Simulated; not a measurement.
DFT, PBE, plane waves, the program's default PAW files: Ba3In2Cl2O5, atoms displaced (from the phase in space group 139, mp-559933) (O5Cl2In2Ba3), 12 atoms. Basis and mesh were picked for this test and aren't claimed converged.

* **cell**: 13.11, 13.11, 13.11 Å; 161.1, 161.1, 26.8°
* **distance to the nearest atom**: 1.99 to 3.16 Å
* **task**: single point
* **k mesh**: 4×4×6
* **hamiltonian.xc**: pbe
* **kind of files**: paw
* **scf.occupations.method**: fermi_dirac
* **scf.occupations.width**: 0.05 eV
* **output.forces**: true
* **binding of workers (--pin)**: off
* **k-point pools (--kpoint-pools)**: 1
* **memory maximum (--max-ram)**: 8GiB
* **accuracy**: medium (default)
* **basis.precision**: auto (default)
* **basis.xc_grid**: 2 (default)
* **scf.mixing.algorithm**: auto (default)
* **scf.mixing.preconditioner**: auto (default)
* **scf.convergence.dr2_threshold**: 2.35918e-07 (default)
* **scf.lower_state_search**: light (default)
* **k-points after symmetry**: 52
* **bands at the start**: 62
* **electrons**: 100
* **plane waves at Γ**: 4571
* **cutoff (eV)**: 420
* **FFT grid**: 30×30×90
* **symmetry operations**: 1

One run each.

All on 4 threads. Base settings, kept where nothing else is said: scf.eigensolver.kind = auto (default), scf.eigensolver.mixed_precision = false (default), scf.eigensolver.cushion = auto (default), scf.eigensolver.full_accuracy = false (default), scf.algorithm = auto (default) (scf.eigensolver.max_subspace_factor, scf.eigensolver.real_solve not set). The settings tried:
- scf.eigensolver.kind = davidson, scf.eigensolver.max_subspace_factor = 6
- scf.eigensolver.kind = davidson, scf.eigensolver.max_subspace_factor = 2
- scf.algorithm = direct_min
- scf.eigensolver.kind = davidson
- scf.eigensolver.kind = davidson, scf.eigensolver.cushion = true
- the base settings
- scf.eigensolver.kind = davidson, scf.eigensolver.mixed_precision = true
- scf.algorithm = density_mixing
- scf.eigensolver.full_accuracy = true
- scf.eigensolver.mixed_precision = true
- scf.eigensolver.real_solve = false

Task: Name the extremes by applications of H to a band: fewest, most, and any that don't converge.

Result: Fewest applications of H to a band, with those close behind: scf.eigensolver.real_solve = false (59370); the base settings (59501); scf.algorithm = density_mixing (59501). Most among those that reach the base run's result: scf.algorithm = direct_min (178075). All converged.

```csv
setting,applications of H to a band,"SCF iterations (all cycles of the run, searches included)",end
scf.eigensolver.real_solve = false,59370,8,converged
the base settings,59501,8,converged
scf.algorithm = density_mixing,59501,8,converged
scf.eigensolver.kind = davidson,80341,7,converged
"scf.eigensolver.kind = davidson, scf.eigensolver.mixed_precision = true",80955,7,converged
scf.eigensolver.mixed_precision = true,80955,7,converged
"scf.eigensolver.kind = davidson, scf.eigensolver.max_subspace_factor = 6",82883,7,converged
"scf.eigensolver.kind = davidson, scf.eigensolver.cushion = true",91647,8,converged
"scf.eigensolver.kind = davidson, scf.eigensolver.max_subspace_factor = 2",118256,9,converged
scf.eigensolver.full_accuracy = true,119342,7,converged
scf.algorithm = direct_min,178075,7,converged
```

An iteration's cost differs between solvers, so these counts don't give the time.

Keys are those of the program.
